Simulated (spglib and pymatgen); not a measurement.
## TbSiNi₄: a form to analyse

The cell below is in an arbitrary setting: basis, origin, orientation and order of atoms are not standard.

```
TbSiNi4
1.0
   -8.85905    -1.60758    -0.11935
    7.80184    -2.12894     0.60456
    4.86106     3.02240     2.30352
Ni Si Tb
4 1 1
Direct
  0.83704   0.79462   0.90340
  0.83704   0.63571   0.40340
  0.83704   0.29462   0.90340
  0.83704   0.95353   0.40340
  0.33704   0.29462   0.40340
  0.83704   0.29462   0.40340
```

Task: Find the space group, the conventional cell and the occupied Wyckoff positions.

Result: Orthorhombic, point group mmm, Pearson symbol oS12; the primitive cell holds 6 atoms. Sites, in one of the equivalent choices of origin:

Space group Cmmm (No. 65); a = 5.026 Å, b = 8.110 Å, c = 3.913 Å, α = β = γ = 90.00°

```
atom  site  symmetry       x       y       z
----  ----  --------  ------  ------  ------
Tb      2a       mmm  0.0000  0.0000  0.0000
Si      2c       mmm  0.0000  0.5000  0.5000
Ni      4i       m2m  0.0000  0.3411  0.0000
Ni      4f     ..2/m  0.2500  0.2500  0.5000
```

Coordinates from mp-1070859 of the Materials Project (computed, not measured). By spglib and pymatgen, symprec 0.01 Å.
